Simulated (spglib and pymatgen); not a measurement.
Rb$_{5}$Tc$_{3}$S$_{7}$: a form to analyse

Space group Cm (No. 8); a = 18.4890 Å, b = 10.5961 Å, c = 10.8470 Å, α = γ = 90.00°, β = 125.90°

| atom | site | symmetry | x | y | z |
|---|---|---|---|---|---|
| Rb | 2a | m | 0.4923 | 0.5000 | 0.9902 |
| Rb | 4b | 1 | 0.2942 | 0.2881 | 0.0045 |
| Rb | 4b | 1 | 0.2937 | 0.2907 | 0.5803 |
| Rb | 2a | m | 0.1557 | 0.0000 | 0.8697 |
| Rb | 2a | m | 0.1597 | 0.0000 | 0.4359 |
| Rb | 2a | m | 0.4754 | 0.5000 | 0.4663 |
| Rb | 4b | 1 | 0.1130 | 0.3079 | 0.1106 |
| Tc | 4b | 1 | 0.0015 | 0.3758 | 0.6197 |
| Tc | 2a | m | 0.1248 | 0.5000 | 0.6234 |
| Tc | 4b | 1 | 0.0020 | 0.3758 | 0.3802 |
| Tc | 2a | m | 0.3783 | 0.0000 | 0.3757 |
| S | 2a | m | 0.2860 | 0.5000 | 0.7857 |
| S | 4b | 1 | 0.0041 | 0.2049 | 0.7712 |
| S | 2a | m | 0.1143 | 0.5000 | 0.8362 |
| S | 4b | 1 | 0.1163 | 0.2722 | 0.6149 |
| S | 2a | m | 0.3886 | 0.0000 | 0.6090 |
| S | 4b | 1 | 0.0054 | 0.2042 | 0.2349 |
| S | 2a | m | 0.1151 | 0.5000 | 0.3902 |
| S | 4b | 1 | 0.3854 | 0.2246 | 0.3833 |
| S | 2a | m | 0.3897 | 0.0000 | 0.1645 |
| S | 2a | m | 0.2140 | 0.0000 | 0.2088 |

Task: Which reflections appear in the electron diffraction pattern down [110]?

Result: one of each Friedel pair, out to 0.34 1/Å (kinematic intensities, thin crystal, no double diffraction; above 0.5 % of the strongest):

```json
[
 {"hkl": "001", "g (1/Å)": "0.114", "d (Å)": "8.787", "I (%)": "40"},
 {"hkl": "1 -1 0", "g (1/Å)": "0.116", "d (Å)": "8.650", "I (%)": "14"},
 {"hkl": "1 -1 -1", "g (1/Å)": "0.132", "d (Å)": "7.580", "I (%)": "55"},
 {"hkl": "1 -1 1", "g (1/Å)": "0.188", "d (Å)": "5.328", "I (%)": "4.1"},
 {"hkl": "1 -1 -2", "g (1/Å)": "0.218", "d (Å)": "4.596", "I (%)": "2.9"},
 {"hkl": "2 -2 -1", "g (1/Å)": "0.220", "d (Å)": "4.537", "I (%)": "3.9"},
 {"hkl": "002", "g (1/Å)": "0.228", "d (Å)": "4.394", "I (%)": "11"},
 {"hkl": "2 -2 0", "g (1/Å)": "0.231", "d (Å)": "4.325", "I (%)": "4.0"},
 {"hkl": "2 -2 -2", "g (1/Å)": "0.264", "d (Å)": "3.790", "I (%)": "6.6"},
 {"hkl": "1 -1 2", "g (1/Å)": "0.288", "d (Å)": "3.471", "I (%)": "14"},
 {"hkl": "2 -2 1", "g (1/Å)": "0.290", "d (Å)": "3.446", "I (%)": "3.4"},
 {"hkl": "1 -1 -3", "g (1/Å)": "0.321", "d (Å)": "3.113", "I (%)": "9.3"},
 {"hkl": "3 -3 -1", "g (1/Å)": "0.326", "d (Å)": "3.064", "I (%)": "8.6"},
 {"hkl": "2 -2 -3", "g (1/Å)": "0.341", "d (Å)": "2.929", "I (%)": "6.5"},
 {"hkl": "003", "g (1/Å)": "0.341", "d (Å)": "2.929", "I (%)": "9.0"},
 {"hkl": "3 -3 -2", "g (1/Å)": "0.344", "d (Å)": "2.903", "I (%)": "31"}
]
```

The structure is the DFT-relaxed one (GGA, GGA+U or r2SCAN) of Materials Project entry mp-685928. By spglib and pymatgen, symprec 0.01 Å.
